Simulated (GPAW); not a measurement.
**Work function of 1T-HgClI monolayer at several levels**

How far do functional and basis move the work function of 1T-HgClI monolayer? Where a layer proves gapped, the work function hangs on where the smearing puts the Fermi level, and the band edges take its place.

Main program and level: GPAW 26.7.0; GPAW, PAW setups; layer in a repeated cell with vacuum, relaxation of atoms and in-plane cell, in the first sound run; inputs show where later runs differ.

## Step 1: Set-up

The cell holds 3 atoms: 1 I, 1 Hg and 1 Cl. Cell: a = 3.451 Å, b = 3.451 Å, c = 20.906 Å, α = 90.0°, β = 90.0°, γ = 120.0°. Vacuum lies along c.

## Step 2: Relaxation

The atoms are relaxed first, since the surface dipole, and with it the work function, follows the positions of the outer layers.

File run.py:

```python
import json
import numpy as np
from ase import Atoms
from ase.filters import FrechetCellFilter
from ase.optimize import BFGS
from gpaw import GPAW, PW

slab = Atoms(
    ['I', 'Hg', 'Cl'],
    positions=[
        [1.72541, 0.99616, 9.00000],
        [0.00000, 0.00000, 10.76848],
        [-0.00000, 1.99233, 11.90561]],
    cell=[[3.45081, 0.0, 0.0], [-1.72541, 2.98849, 0.0], [0.0, 0.0, 20.9056]],
    pbc=[True, True, True])

slab.calc = GPAW(mode=PW(600), xc='PBE', kpts={'size': (9, 9, 1), 'gamma': True},
                 occupations={'name': 'fermi-dirac', 'width': 0.05}, nbands='160%',
                 convergence={'density': 1e-05}, maxiter=200,
                 symmetry={'tolerance': 1e-3}, txt='slab.txt')
result = {}
# The in-plane cell is free; stress needs a cell that repeats along all three vectors
path = []
opt = BFGS(FrechetCellFilter(slab, mask=[1, 1, 0, 0, 0, 1]), maxstep=0.2)
opt.attach(lambda: path.append((slab.get_potential_energy(), slab.positions.tolist(), slab.get_forces().tolist())))
result['relaxed'] = bool(opt.run(fmax=0.02, steps=45))
result['path'] = path
result['cell'] = slab.cell.tolist()
print('in-plane lattice', slab.cell.cellpar().round(4)[[0, 1, 5]])
energy = slab.get_potential_energy()
fermi = slab.calc.get_fermi_level()
v = slab.calc.get_electrostatic_potential().mean((0, 1)) - fermi
n = slab.calc.get_pseudo_density().mean((0, 1))
L = slab.cell[2, 2]
z = np.arange(len(v)) * L / len(v)
low, high = slab.positions[:, 2].min(), slab.positions[:, 2].max()
below, above = np.interp([low - 6.8, high + 6.8], z, v)
slopes = [np.interp(x, z, np.gradient(v, z)) for x in (low - 6.8, high + 6.8)]
eps = np.array([[slab.calc.get_eigenvalues(k, s) for k in range(len(slab.calc.get_ibz_k_points()))]
                for s in range(slab.calc.get_number_of_spins())]) - fermi
top, bottom = eps[eps < 0].max(), eps[eps > 0].min()
dipole = slab.get_dipole_moment()[2]
print(f'energy {energy:.4f} eV, Fermi level {fermi:.4f} eV, dipole {dipole:.5f} e A')
print(f'potential 6.8 A off the faces, from the Fermi level: lower {below:.4f} eV, upper {above:.4f} eV')
print(f'slope of the potential there: lower {slopes[0]:.5f}, upper {slopes[1]:.5f} eV/A')
print(f'nearest levels on the mesh: {top:.4f} and {bottom:.4f} eV')
print('magnetic moment', round(slab.get_magnetic_moment(), 3))
result.update(energy=energy, fermi=fermi, dipole=dipole, below=below, above=above, slopes=slopes, edges=[top, bottom],
              z=z.tolist(), v=v.tolist(), n=n.tolist(), positions=slab.positions.tolist(),
              forces=slab.get_forces(apply_constraint=False).tolist(), moments=slab.get_magnetic_moments().tolist())
json.dump(result, open('result.json', 'w'))
```

Run with:

```console
OMP_NUM_THREADS=1 OPENBLAS_NUM_THREADS=1 python run.py
```

What it wrote:

```text
Step          Energy          fmax
BFGS:    0       -1.012273        7.917185
BFGS:    1       -3.287342        4.880391
BFGS:    2       -4.944377        1.920463
BFGS:    3       -5.275550        0.863000
BFGS:    4       -5.346271        0.374279
BFGS:    5       -5.358569        0.391111
BFGS:    6       -5.368744        0.432160
BFGS:    7       -5.389421        0.431005
BFGS:    8       -5.416373        0.362460
BFGS:    9       -5.439011        0.221884
BFGS:   10       -5.446208        0.104056
BFGS:   11       -5.446891        0.089395
BFGS:   12       -5.447059        0.070979
BFGS:   13       -5.447281        0.041636
BFGS:   14       -5.447493        0.013115
in-plane lattice [  4.21   4.21 120.  ]
energy -5.4475 eV, Fermi level -2.9560 eV, dipole -0.08632 e A
potential 6.8 A off the faces, from the Fermi level: lower 5.5157 eV, upper 5.7171 eV
slope of the potential there: lower -0.04874, upper -0.04871 eV/A
nearest levels on the mesh: -0.8444 and 0.7941 eV
magnetic moment 0.0
```

The job ended after 11 min (1 thread of Intel Xeon Platinum 8488C (Sapphire Rapids), shared host; peak memory 0.63 GiB).

This step gave:

```yaml
dipole_along_the_normal: -0.08632 e·Å
levels_nearest_the_fermi_level_on_the_mesh: -0.8444, 0.7941 eV from the Fermi level
```

Electrostatic potential energy of an electron (without an applied field's), less the Fermi level, planar mean against z:

| z (Å) | electrostatic potential energy of an electron (without an applied field's), less the Fermi level, planar mean (eV) |
| --- | --- |
| 0 | 5.62 |
| 1 | 5.57 |
| 2 | 5.52 |
| 3 | 5.47 |
| 4 | 5.42 |
| 5 | 5.37 |
| 6 | 5.32 |
| 7 | 5.09 |
| 8 | 1.75 |
| 9 | -13.2 |
| 10 | -2.08 |
| 11 | -7.20 |
| 12 | -8.60 |
| 13 | 4.58 |
| 14 | 5.90 |
| 15 | 5.90 |
| 16 | 5.86 |
| 17 | 5.81 |
| 18 | 5.76 |
| 19 | 5.71 |
| 20 | 5.66 |

Table of pseudo valence density, planar mean by z:

| z (Å) | pseudo valence density, planar mean (e/Å³) |
| --- | --- |
| 5 | 2.4e-5 |
| 6 | 4.7e-4 |
| 7 | 0.00918 |
| 8 | 0.143 |
| 9 | 0.150 |
| 10 | 0.332 |
| 11 | 0.851 |
| 12 | 0.315 |
| 13 | 0.0877 |
| 14 | 0.00320 |
| 15 | 1.2e-4 |

The relaxation lowered the energy of the cell by 4.44 eV (energies extrapolated to zero smearing; the optimiser's log prints free energies). The largest force left on a free atom is 0.010 eV/Å.

## Step 3: The slab's potential

The work function is the vacuum plateau of the electrostatic potential less the Fermi level; a dipole layer lets the two faces have plateaus of their own.

This step: GPAW, PAW setups; slab in vacuum (GPAW 26.7.0).

The cell differs from the one that the last finished run ended in (c 20.906 → 21.172 Å).

run.py, as its differences from that of step 2:

```diff
@@ -3,4 +3,2 @@
 from ase import Atoms
-from ase.filters import FrechetCellFilter
-from ase.optimize import BFGS
 from gpaw import GPAW, PW
@@ -10,21 +8,14 @@
     positions=[
-        [1.72541, 0.99616, 9.00000],
-        [0.00000, 0.00000, 10.76848],
-        [-0.00000, 1.99233, 11.90561]],
-    cell=[[3.45081, 0.0, 0.0], [-1.72541, 2.98849, 0.0], [0.0, 0.0, 20.9056]],
-    pbc=[True, True, True])
+        [2.10502, 1.21533, 9.00000],
+        [-0.00000, 0.00000, 10.79079],
+        [0.00000, 2.43067, 12.17149]],
+    cell=[[4.21003, 0.0, 0.0], [-2.10502, 3.646, 0.0], [0.0, 0.0, 21.1715]],
+    pbc=[True, True, False])
 
-slab.calc = GPAW(mode=PW(600), xc='PBE', kpts={'size': (9, 9, 1), 'gamma': True},
+slab.calc = GPAW(mode=PW(400), xc='PBE', kpts={'size': (9, 9, 1), 'gamma': True},
                  occupations={'name': 'fermi-dirac', 'width': 0.05}, nbands='160%',
                  convergence={'density': 1e-05}, maxiter=200,
+                 poissonsolver={'dipolelayer': 'xy'},
                  symmetry={'tolerance': 1e-3}, txt='slab.txt')
 result = {}
-# The in-plane cell is free; stress needs a cell that repeats along all three vectors
-path = []
-opt = BFGS(FrechetCellFilter(slab, mask=[1, 1, 0, 0, 0, 1]), maxstep=0.2)
-opt.attach(lambda: path.append((slab.get_potential_energy(), slab.positions.tolist(), slab.get_forces().tolist())))
-result['relaxed'] = bool(opt.run(fmax=0.02, steps=45))
-result['path'] = path
-result['cell'] = slab.cell.tolist()
-print('in-plane lattice', slab.cell.cellpar().round(4)[[0, 1, 5]])
 energy = slab.get_potential_energy()
```

What it wrote:

```text
energy -5.3609 eV, Fermi level -3.0034 eV, dipole -0.06670 e A
potential 6.8 A off the faces, from the Fermi level: lower 5.2399 eV, upper 6.0268 eV
slope of the potential there: lower -0.00002, upper 0.00004 eV/A
nearest levels on the mesh: -0.8468 and 0.7962 eV
magnetic moment 0.0
```

Run time: 27 s. Hardware: 1 thread; peak memory 0.24 GiB.

This step gave:

```yaml
dipole_along_the_normal: -0.06670 e·Å
levels_nearest_the_fermi_level_on_the_mesh: -0.8468, 0.7962 eV from the Fermi level
upper_work_function: 6.027 eV
lower_work_function: 5.240 eV
upper_ionisation_energy: 6.874 eV
```

The electrostatic potential energy of an electron (without an applied field's), less the Fermi level, planar mean by z:

| z (Å) | electrostatic potential energy of an electron (without an applied field's), less the Fermi level, planar mean (eV) |
| --- | --- |
| 0 | 5.63 |
| 1 | 5.24 |
| 2 | 5.24 |
| 3 | 5.24 |
| 4 | 5.24 |
| 5 | 5.24 |
| 6 | 5.23 |
| 7 | 5.10 |
| 8 | 2.57 |
| 9 | -13.6 |
| 10 | -1.60 |
| 11 | -8.45 |
| 12 | -7.54 |
| 13 | 4.06 |
| 14 | 5.95 |
| 15 | 6.02 |
| 16 | 6.03 |
| 17 | 6.03 |
| 18 | 6.03 |
| 19 | 6.03 |
| 20 | 6.03 |
| 21 | 5.83 |

The pseudo valence density, planar mean by z:

z (Å), pseudo valence density, planar mean (e/Å³) and a bar:
```
      5.5       0.00 
      6.0       0.00 
      6.5       0.00 
      7.0       0.01 
      7.5       0.03 #
      8.0       0.11 ###
      8.5       0.24 #######
      9.0       0.14 ####
      9.5       0.29 ########
     10.0       0.30 #########
     10.5       0.86 #########################
     11.0       1.02 ##############################
     11.5       0.40 ############
     12.0       0.34 ##########
     12.5       0.30 #########
     13.0       0.12 ###
     13.5       0.02 #
     14.0       0.00 
     14.5       0.00 
     15.0       0.00 
     15.5       0.00
```

The layer is gapped, so the Fermi level lies somewhere inside the gap, set by smearing and numerics, and these work functions are no property of the material; the band edges below the vacuum level are. The potential is flat to 4.1e-5 eV/Å where it is read, so the vacuum is wide enough.

## Step 4: OptPBE vdW: xc = "optPBE-vdW"

The same geometry under optPBE-vdW, to see how far the functional moves the levels against the vacuum (the van der Waals functionals take revPBE setups).

run.py, as its differences from that of step 3:

```diff
@@ -14,3 +14,3 @@
 
-slab.calc = GPAW(mode=PW(400), xc='PBE', kpts={'size': (9, 9, 1), 'gamma': True},
+slab.calc = GPAW(mode=PW(400), xc='optPBE-vdW', kpts={'size': (9, 9, 1), 'gamma': True},
                  occupations={'name': 'fermi-dirac', 'width': 0.05}, nbands='160%',
```

What it wrote:

```text
energy -42.2266 eV, Fermi level -3.1762 eV, dipole -0.06636 e A
potential 6.8 A off the faces, from the Fermi level: lower 5.4580 eV, upper 6.2408 eV
slope of the potential there: lower -0.00003, upper 0.00004 eV/A
nearest levels on the mesh: -0.8398 and 0.7828 eV
magnetic moment 0.0
```

Run time: 42 s. Hardware: 1 thread; peak memory 0.44 GiB.

Numbers from this step:

| Quantity | Value |
| --- | --- |
| dipole along the normal | -0.06636 e·Å |
| levels nearest the Fermi level on the mesh | -0.8398, 0.7828 eV from the Fermi level |
| upper work function | 6.241 eV |
| lower work function | 5.458 eV |
| upper ionisation energy | 7.081 eV |

Table of electrostatic potential energy of an electron (without an applied field's), less the Fermi level, planar mean by z:

z (Å), electrostatic potential energy of an electron (without an applied field's), less the Fermi level, planar mean (eV) and a bar from the least value:
```
        0        5.8 #############################
        1        5.5 #############################
        2        5.5 #############################
        3        5.5 #############################
        4        5.5 #############################
        5        5.5 #############################
        6        5.4 #############################
        7        5.3 #############################
        8        2.7 #########################
        9      -13.5 
       10       -1.6 ##################
       11       -8.4 ########
       12       -7.5 #########
       13        4.2 ###########################
       14        6.2 ##############################
       15        6.2 ##############################
       16        6.2 ##############################
       17        6.2 ##############################
       18        6.2 ##############################
       19        6.2 ##############################
       20        6.2 ##############################
       21        6.0 ##############################
```

Pseudo valence density, planar mean against z:

| z (Å) | pseudo valence density, planar mean (e/Å³) |
| --- | --- |
| 0.00 | 0 |
| 0.65 | 0 |
| 1.08 | 0 |
| 1.73 | 0 |
| 2.16 | 0 |
| 2.81 | 0 |
| 3.46 | 0 |
| 3.89 | 1.7e-6 |
| 4.54 | 5.4e-6 |
| 5.18 | 4.3e-5 |
| 5.62 | 1.5e-4 |
| 6.27 | 9.0e-4 |
| 6.70 | 0.00301 |
| 7.35 | 0.0192 |
| 7.99 | 0.112 |
| 8.43 | 0.242 |
| 9.07 | 0.134 |
| 9.72 | 0.281 |
| 10.15 | 0.351 |
| 10.80 | 1.26 |
| 11.23 | 0.599 |
| 11.88 | 0.366 |
| 12.53 | 0.298 |
| 12.96 | 0.127 |
| 13.61 | 0.0159 |
| 14.26 | 0.00196 |
| 14.69 | 5.1e-4 |
| 15.34 | 6.9e-5 |
| 15.77 | 1.8e-5 |
| 16.42 | 1.3e-6 |
| 17.07 | 0 |
| 17.50 | 0 |
| 18.15 | 0 |
| 18.80 | 0 |
| 19.23 | 0 |
| 19.88 | 0 |
| 20.31 | 0 |
| 20.96 | 0 |

Force by atom:

| atom | x (eV/Å) | y (eV/Å) | z (eV/Å) | size |
| --- | --- | --- | --- | --- |
| I1 | 0.000 | 0.000 | -0.247 | 0.247 |
| Hg2 | 0.000 | 0.000 | 0.063 | 0.063 |
| Cl3 | 0.000 | 0.000 | 0.184 | 0.184 |

The highest filled level lies 0.840 eV under the Fermi level, so the ionisation energy from the upper face is 6.241 + 0.840 = 7.081 eV, against 6.874 eV in the base run.

## Step 5: Self-consistent run: xc = "RPBE"

The same geometry under RPBE, to see how far the functional moves the levels against the vacuum.

run.py, as its differences from that of step 4:

```diff
@@ -14,3 +14,3 @@
 
-slab.calc = GPAW(mode=PW(400), xc='optPBE-vdW', kpts={'size': (9, 9, 1), 'gamma': True},
+slab.calc = GPAW(mode=PW(400), xc='RPBE', kpts={'size': (9, 9, 1), 'gamma': True},
                  occupations={'name': 'fermi-dirac', 'width': 0.05}, nbands='160%',
```

What it wrote:

```text
energy -4.5431 eV, Fermi level -2.8951 eV, dipole -0.06644 e A
potential 6.8 A off the faces, from the Fermi level: lower 5.1399 eV, upper 5.9237 eV
slope of the potential there: lower -0.00002, upper 0.00004 eV/A
nearest levels on the mesh: -0.8839 and 0.8435 eV
magnetic moment 0.0
```

It took 27 s on 1 thread; peak memory 0.24 GiB.

Numbers from this step:

| Quantity | Value |
| --- | --- |
| dipole along the normal | -0.06644 e·Å |
| levels nearest the Fermi level on the mesh | -0.8839, 0.8435 eV from the Fermi level |
| upper work function | 5.924 eV |
| lower work function | 5.140 eV |
| upper ionisation energy | 6.808 eV |

The highest filled level lies 0.884 eV under the Fermi level, so the ionisation energy from the upper face is 5.924 + 0.884 = 6.808 eV, against 6.874 eV in the base run.

## Step 6: Self-consistent run: xc = "vdW-DF2"

The same geometry under vdW-DF2, to see how far the functional moves the levels against the vacuum (the van der Waals functionals take revPBE setups).

run.py, as its differences from that of step 5:

```diff
@@ -14,3 +14,3 @@
 
-slab.calc = GPAW(mode=PW(400), xc='RPBE', kpts={'size': (9, 9, 1), 'gamma': True},
+slab.calc = GPAW(mode=PW(400), xc='vdW-DF2', kpts={'size': (9, 9, 1), 'gamma': True},
                  occupations={'name': 'fermi-dirac', 'width': 0.05}, nbands='160%',
```

What it wrote:

```text
energy -303.0981 eV, Fermi level -3.3212 eV, dipole -0.06980 e A
potential 6.8 A off the faces, from the Fermi level: lower 5.6273 eV, upper 6.4507 eV
slope of the potential there: lower -0.00003, upper 0.00004 eV/A
nearest levels on the mesh: -0.7604 and 0.6982 eV
magnetic moment 0.0
```

It took 38 s on 1 thread; peak memory 0.43 GiB.

Numbers from this step:

```
dipole along the normal                    : -0.06980 e·Å
levels nearest the Fermi level on the mesh : -0.7604, 0.6982 eV from the Fermi level
upper work function                        : 6.451 eV
lower work function                        : 5.627 eV
upper ionisation energy                    : 7.211 eV
```

The highest filled level lies 0.760 eV under the Fermi level, so the ionisation energy from the upper face is 6.451 + 0.760 = 7.211 eV, against 6.874 eV in the base run.

## Step 7: Self-consistent run: xc = "revPBE"

The same geometry under revPBE, to see how far the functional moves the levels against the vacuum.

run.py, as its differences from that of step 6:

```diff
@@ -14,3 +14,3 @@
 
-slab.calc = GPAW(mode=PW(400), xc='vdW-DF2', kpts={'size': (9, 9, 1), 'gamma': True},
+slab.calc = GPAW(mode=PW(400), xc='revPBE', kpts={'size': (9, 9, 1), 'gamma': True},
                  occupations={'name': 'fermi-dirac', 'width': 0.05}, nbands='160%',
```

What it wrote:

```text
energy -4.6030 eV, Fermi level -2.9002 eV, dipole -0.06619 e A
potential 6.8 A off the faces, from the Fermi level: lower 5.1378 eV, upper 5.9186 eV
slope of the potential there: lower -0.00002, upper 0.00004 eV/A
nearest levels on the mesh: -0.8785 and 0.8393 eV
magnetic moment 0.0
```

The job ended after 27 s (1 thread; peak memory 0.24 GiB).

This step gave:

* dipole along the normal: -0.06619 e·Å
* levels nearest the Fermi level on the mesh: -0.8785, 0.8393 eV from the Fermi level
* upper work function: 5.919 eV
* lower work function: 5.138 eV
* upper ionisation energy: 6.797 eV

Electrostatic potential energy of an electron (without an applied field's), less the Fermi level, planar mean against z:

z (Å), electrostatic potential energy of an electron (without an applied field's), less the Fermi level, planar mean (eV) and a bar from the least value:
```
        0        5.5 #############################
        1        5.1 #############################
        2        5.1 #############################
        3        5.1 #############################
        4        5.1 #############################
        5        5.1 #############################
        6        5.1 #############################
        7        5.0 #############################
        8        2.5 #########################
        9      -13.7 
       10       -1.7 ##################
       11       -8.6 ########
       12       -7.6 #########
       13        4.0 ###########################
       14        5.8 ##############################
       15        5.9 ##############################
       16        5.9 ##############################
       17        5.9 ##############################
       18        5.9 ##############################
       19        5.9 ##############################
       20        5.9 ##############################
       21        5.7 ##############################
```

The highest filled level lies 0.879 eV under the Fermi level, so the ionisation energy from the upper face is 5.919 + 0.879 = 6.797 eV, against 6.874 eV in the base run.

## Step 8: Self-consistent run: xc = "LDA"

The same geometry under LDA, to see how far the functional moves the levels against the vacuum.

run.py, as its differences from that of step 7:

```diff
@@ -14,3 +14,3 @@
 
-slab.calc = GPAW(mode=PW(400), xc='revPBE', kpts={'size': (9, 9, 1), 'gamma': True},
+slab.calc = GPAW(mode=PW(400), xc='LDA', kpts={'size': (9, 9, 1), 'gamma': True},
                  occupations={'name': 'fermi-dirac', 'width': 0.05}, nbands='160%',
```

What it wrote:

```text
energy -6.8677 eV, Fermi level -3.3039 eV, dipole -0.06719 e A
potential 6.8 A off the faces, from the Fermi level: lower 5.5199 eV, upper 6.3126 eV
slope of the potential there: lower -0.00003, upper 0.00004 eV/A
nearest levels on the mesh: -0.7689 and 0.7127 eV
magnetic moment 0.0
```

Elapsed: 25 s, on 1 thread; peak memory 0.23 GiB.

This step gave:

```
dipole along the normal                    : -0.06719 e·Å
levels nearest the Fermi level on the mesh : -0.7689, 0.7127 eV from the Fermi level
upper work function                        : 6.313 eV
lower work function                        : 5.520 eV
upper ionisation energy                    : 7.081 eV
```

The highest filled level lies 0.769 eV under the Fermi level, so the ionisation energy from the upper face is 6.313 + 0.769 = 7.081 eV, against 6.874 eV in the base run.

(Continued in part 2 of 2.)

[Logs are printed without paths, hosts, clocks, repeated set-up lines and the standing remarks that a program may print on its own settings, such as how far it seeks lower states.]

[Hosts, paths, dates, database ids (printed as entryN), source tags and the programs' standing remarks are cut or masked in the printed files.]
